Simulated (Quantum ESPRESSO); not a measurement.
Rb₂YInF₆, space group Fm-3m (No. 225):

```xyz
10
Lattice="0.0000 4.8188 4.8188 4.8188 0.0000 4.8188 4.8188 4.8188 0.0000" Properties=species:S:1:pos:R:3 pbc="T T T"
Rb     7.2282     7.2282     7.2282
Rb     2.4094     2.4094     2.4094
Y      0.0000     0.0000     0.0000
In     4.8188     4.8188     4.8188
F      2.1896     4.8188     4.8188
F      7.4481     4.8188     4.8188
F      4.8188     2.1896     4.8188
F      4.8188     7.4481     4.8188
F      4.8188     4.8188     2.1896
F      4.8188     4.8188     7.4481
```
The geometry is a computed Materials Project entry, not a measured one. It is Rb2YInF6 in Fm-3m; whether this form has been observed was not checked. Stability against distortions was not tested. Forces on the atoms reach 0.15 eV/Å at this level. The run has no spin polarisation.

```csv
site,Wyckoff letter,site symmetry
Rb,c,-43m
Y,a,m-3m
In,b,m-3m
F,e,4mm
```

Cores are frozen. Against all-electron runs on small test molecules, this scheme's |Vzz| missed by −6 to +4 % (−29 % in KF) on F.

### Question
Where does symmetry force the field gradient to vanish or to be axial, and what does the PAW reconstruction of the field gradient on a scalar-relativistic PBE ground state (a modified build of Quantum ESPRESSO, JTH datasets) give?

### Answer
```json
[
 {"site": "Rb", "by symmetry": "vanishes (cubic site)", "Vzz (a.u.)": "0", "η_Q": "–"},
 {"site": "Y", "by symmetry": "vanishes (cubic site)", "Vzz (a.u.)": "0", "η_Q": "–"},
 {"site": "In", "by symmetry": "vanishes (cubic site)", "Vzz (a.u.)": "0", "η_Q": "–"},
 {"site": "F", "by symmetry": "axial, η = 0 (an axis of order 3 or more)", "Vzz (a.u.)": "0.140", "η_Q": "0.00"}
]
```
